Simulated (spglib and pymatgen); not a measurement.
K3LiGe4 in Pnma

Space group Pnma (No. 62); a = 7.720 Å, b = 9.840 Å, c = 12.395 Å, α = 90.00°, β = 90.00°, γ = 90.00°

| atom | site | symmetry | x | y | z |
|---|---|---|---|---|---|
| K | 4c | .m. | 0.1553 | 0.2500 | 0.6003 |
| K | 8d | 1 | 0.1557 | 0.0552 | 0.3058 |
| Li | 4a | -1 | 0.0000 | 0.0000 | 0.0000 |
| Ge | 4c | .m. | 0.1360 | 0.2500 | 0.8941 |
| Ge | 8d | 1 | 0.2909 | 0.1230 | 0.0488 |
| Ge | 4c | .m. | 0.0051 | 0.2500 | 0.0867 |

Problem. List all atoms of the conventional cell.

Solution. 32 atoms, in fractional coordinates:

| atom | x | y | z |
|---|---|---|---|
| K | 0.1553 | 0.2500 | 0.6003 |
| K | 0.3447 | 0.7500 | 0.1003 |
| K | 0.6553 | 0.2500 | 0.8997 |
| K | 0.8447 | 0.7500 | 0.3997 |
| K | 0.1557 | 0.0552 | 0.3058 |
| K | 0.1557 | 0.4448 | 0.3058 |
| K | 0.3443 | 0.5552 | 0.8058 |
| K | 0.3443 | 0.9448 | 0.8058 |
| K | 0.6557 | 0.0552 | 0.1942 |
| K | 0.6557 | 0.4448 | 0.1942 |
| K | 0.8443 | 0.5552 | 0.6942 |
| K | 0.8443 | 0.9448 | 0.6942 |
| Li | 0.0000 | 0.0000 | 0.0000 |
| Li | 0.0000 | 0.5000 | 0.0000 |
| Li | 0.5000 | 0.0000 | 0.5000 |
| Li | 0.5000 | 0.5000 | 0.5000 |
| Ge | 0.1360 | 0.2500 | 0.8941 |
| Ge | 0.3640 | 0.7500 | 0.3941 |
| Ge | 0.6360 | 0.2500 | 0.6059 |
| Ge | 0.8640 | 0.7500 | 0.1059 |
| Ge | 0.2091 | 0.6230 | 0.5488 |
| Ge | 0.2091 | 0.8770 | 0.5488 |
| Ge | 0.2909 | 0.1230 | 0.0488 |
| Ge | 0.2909 | 0.3770 | 0.0488 |
| Ge | 0.7091 | 0.6230 | 0.9512 |
| Ge | 0.7091 | 0.8770 | 0.9512 |
| Ge | 0.7909 | 0.1230 | 0.4512 |
| Ge | 0.7909 | 0.3770 | 0.4512 |
| Ge | 0.0051 | 0.2500 | 0.0867 |
| Ge | 0.4949 | 0.7500 | 0.5867 |
| Ge | 0.5051 | 0.2500 | 0.4133 |
| Ge | 0.9949 | 0.7500 | 0.9133 |

The structure is the DFT-relaxed one (GGA, GGA+U or r2SCAN) of Materials Project entry mp-1211905. (spglib and pymatgen; tolerance 0.01 Å.)
